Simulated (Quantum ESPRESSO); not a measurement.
Field gradients of Ba2SO from a PBE PAW density (pw.x of a modified build of Quantum ESPRESSO, JTH datasets) with the all-electron reconstruction of Petrilli and co-workers, 22.5 Ha, k-mesh 7×7×4 through Γ:

```
CELL_PARAMETERS angstrom
      4.11380     0.00000     0.00000
     -2.05690     3.56265     0.00000
      0.00000     0.00000     7.26524
ATOMIC_POSITIONS crystal
  Ba 0.33333 0.66667 0.22051
  Ba 0.66667 0.33333 0.77949
  S  0.00000 0.00000 0.50000
  O  0.00000 0.00000 0.00000
```
The cell was made here from a computed Materials Project entry: one of 2 O replaced by S, cell and atoms relaxed (PBE without dispersion, pw.x of Quantum ESPRESSO, symmetry kept). The parent is BaO in P6₃/mmc; whether this form has been observed was not checked. The swapped cell is a model, not a known phase. Stability against distortions was not tested.

Vzz is the sum of three terms, each taken along its main axis: the smooth valence density, the ions (nucleus and frozen core) with the augmentation charges of all other spheres, and the all-electron minus smooth density in the atom's own sphere. The split hangs on the datasets.  Cores are frozen. Against all-electron runs on small test molecules, this scheme's |Vzz| missed by −3 % on S, −2 to +6 % on O. Ba had no test against all-electron runs. Spin–orbit coupling is left out, a limit on Ba.

```csv
site,smooth valence density,ions and other spheres,own sphere,Vzz (a.u.)
"Ba (atoms 1, 2)",-0.003,-0.006,___,___
S (atom 3),-0.096,0.098,___,___
O (atom 4),0.019,-0.033,___,___
```

Task: Complete the blanks.

Result: 
- Ba (atoms 1, 2), own sphere: -0.747
- Ba (atoms 1, 2), Vzz (a.u.): -0.756
- S (atom 3), own sphere: 0.062
- S (atom 3), Vzz (a.u.): 0.064
- O (atom 4), own sphere: -0.052
- O (atom 4), Vzz (a.u.): -0.066
